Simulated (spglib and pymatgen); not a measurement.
**MgPt$_{7}$: a form to analyse**

Given:

```xyz
8
Lattice="0.0000 3.9365 3.9365 3.9365 0.0000 3.9365 3.9365 3.9365 0.0000" Properties=species:S:1:pos:R:3 pbc="T T T"
Mg     0.0000     0.0000     0.0000
Pt     0.0000     1.9683     1.9683
Pt     1.9683     3.9365     1.9683
Pt     3.9365     1.9683     1.9683
Pt     1.9683     0.0000     1.9683
Pt     1.9683     1.9683     3.9365
Pt     1.9683     1.9683     0.0000
Pt     3.9365     3.9365     3.9365
```

Q: What is the symmetry of this crystal? Give space group, standard cell and sites.

A: Cubic, point group m-3m, Pearson symbol cF32; the primitive cell holds 8 atoms. Sites, in one of the equivalent choices of origin:

Space group Fm-3m (No. 225); a = b = c = 7.873 Å, α = β = γ = 90.00°

| atom | site | symmetry | x | y | z |
|---|---|---|---|---|---|
| Mg | 4a | m-3m | 0.0000 | 0.0000 | 0.0000 |
| Pt | 24d | m.mm | 0.0000 | 0.2500 | 0.2500 |
| Pt | 4b | m-3m | 0.5000 | 0.5000 | 0.5000 |

Structure: Materials Project mp-1206346, relaxed with DFT. Analysis: spglib and pymatgen, 0.01 Å.
